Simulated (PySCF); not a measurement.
Gas-phase reaction: Sb₂ + 6 F = 2 SbF₃

Computed with PySCF (xtb for GFN2) and rigid-rotor harmonic-oscillator thermochemistry at 1 bar. † marks an energy on the PBE0/def2-TZVP geometry and frequencies; other levels use their own. Open shells (unrestricted): F (multiplicity 2); the rest are closed-shell singlets. GFN2 has no spin-polarisation term. Spin-orbit splitting is ignored; it lowers the true energy and changes the entropy of F. Sb: scalar-relativistic def2 core potential, no spin-orbit coupling.

PBE0/def2-SVP† gives ΔH°(298 K) = -2185 kJ.

Task: What do GFN2-xTB, ωB97M-V/def2-TZVP†, LDA/def2-TZVP† give?

Result: GFN2-xTB: -2388 kJ; ωB97M-V/def2-TZVP†: -2414 kJ; LDA/def2-TZVP†: -2891 kJ. For scale, ΔH°(298 K) is -2185 kJ at this level, -2414 kJ at ωB97M-V/def2-TZVP†, and runs from -2891 to -1583 kJ over the 17 levels computed.
